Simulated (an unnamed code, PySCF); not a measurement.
Caution: the highest occupied level lies above zero, so the state may not be bound. This singlet lies 1.74 eV below the relaxed triplet at the level frozen-core CCSD(T)/aug-cc-pVTZ // PBE0-D3(BJ)/def2-TZVPD (unnamed code).

Z-matrix (Å, degrees):
```
N
H 1 1.0101
H 1 1.0135 2 110.28
Al 1 1.8437 2 124.20 3 179.98
F 4 1.7338 1 99.62 2 -179.96
```
Charge -1, spin multiplicity 1.

Estimate the total energy and HOMO that PBE0-D3(BJ)/def2-TZVPD (PySCF) returns for this input.


The total energy is -10834.35 eV and the HOMO comes out as 0.12 eV.
